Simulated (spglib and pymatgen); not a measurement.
# Ta$_{2}$Cr$_{3}$Si in P6₃/mmc

Space group P6₃/mmc (No. 194); a = b = 4.8350 Å, c = 8.0604 Å, α = β = 90.00°, γ = 120.00°

```tsv
atom	site	symmetry	x	y	z
Ta	4f	3m.	0.3333	0.6667	0.0649
Cr	6h	mm2	0.3439	0.1720	0.2500
Si	2a	-3m.	0.0000	0.0000	0.0000
```

### Question
Do the factor-group analysis of the Γ-point phonons.

### Answer
Point group 6/mmm, 12 atoms in the primitive cell, 36 modes. Γ = 2A1g + A2g + 2B1g + 2E1g + 3E2g + 3A2u + B1u + 3B2u + 4E1u + 3E2u. Acoustic: A2u + E1u. IR active: 2A2u + 3E1u. Raman active: 2A1g + 2E1g + 3E2g. Silent: A2g + 2B1g + B1u + 3B2u + 3E2u. (Labels as in phonopy's character tables, standard setting.)

The structure is the DFT-relaxed one (GGA, GGA+U or r2SCAN) of Materials Project entry mp-1218008. Analysis: spglib and pymatgen, 0.01 Å.
